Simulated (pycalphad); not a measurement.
Computed with pycalphad from the COST 507 light-alloy database (1999), at 1 atm. The database dates from 1999; later assessments differ in places, in temperatures and in the compounds included. Kinetics are ignored, which matters at the lower temperatures.

Problem. How does the equilibrium phase assembly of Zr-59.9Al (at.%) change on cooling from 2077 °C to 237 °C?

Solution. 
```json
[
 {"T (°C)": "1604.6", "phases above": "LIQUID", "phases below": "AL2ZR + LIQUID"},
 {"T (°C)": "1596.0", "phases above": "AL2ZR + LIQUID", "phases below": "AL3ZR2 + LIQUID"},
 {"T (°C)": "1492.2", "phases above": "AL3ZR2 + LIQUID", "phases below": "AL3ZR2 + AL4ZR5"},
 {"T (°C)": "1256.3", "phases above": "AL3ZR2 + AL4ZR5", "phases below": "AL3ZR2 + ALZR"}
]
```
Changes were sought between steps of 40 K, so a narrower field can be missed.

Database names, with the compositions (at.%) that they take in these runs: AL2ZR: Al 67 Zr 33; AL3ZR2: Al 60 Zr 40; AL4ZR5: Zr 56 Al 44; ALZR: Zr 50 Al 50.
